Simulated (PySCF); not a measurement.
Gas-phase reaction: 3 Cl2 + i-Si4H10 ⇌ 3 SiH2Cl2 + SiH4

Computed with PySCF and rigid-rotor harmonic-oscillator thermochemistry at 1 bar. † marks an energy on the PBE0/def2-TZVP geometry and frequencies; other levels use their own. MP2 freezes the core. 6-31G* has spherical d functions here. All species are closed-shell singlets. B3LYP is the form with VWN-RPA correlation. MP2 isn't extrapolated to the basis-set limit; its ΔH°(298 K) is -1127.1 kJ in def2-SVP and -1126.9 kJ in def2-TZVPP. The harmonic model lacks anharmonicity and excited electronic states, which grow with temperature; levels with a mode under 35 cm⁻¹ are left out. Internal rotation in i-Si4H10 is treated as a harmonic vibration of one conformer, which makes the entropy rough.

ΔH° and ΔS° at 298 K: B3LYP/6-31G* -1022 kJ, -14 J/K; BLYP/def2-TZVP† -984 kJ, -12 J/K; HF/6-31G* -1152 kJ, -12 J/K; HF/def2-TZVP† -1150 kJ, -12 J/K; MP2/def2-TZVPP† -1127 kJ, -12 J/K.

Question: With the heat capacities included, give log10 K (1 bar) at 1000, 1400, 1600, 1800, 2000 K from B3LYP/6-31G*, BLYP/def2-TZVP†, HF/6-31G*, HF/def2-TZVP†, MP2/def2-TZVPP†.

Answer: 
| T (K) | B3LYP/6-31G* | BLYP/def2-TZVP† | HF/6-31G* | HF/def2-TZVP† | MP2/def2-TZVPP† |
|---|---|---|---|---|---|
| 1000 | 52.0 | 50.2 | 58.9 | 58.8 | 57.6 |
| 1400 | 36.5 | 35.2 | 41.4 | 41.4 | 40.6 |
| 1600 | 31.6 | 30.5 | 36.0 | 36.0 | 35.2 |
| 1800 | 27.8 | 26.9 | 31.7 | 31.7 | 31.0 |
| 2000 | 24.8 | 23.9 | 28.3 | 28.3 | 27.7 |
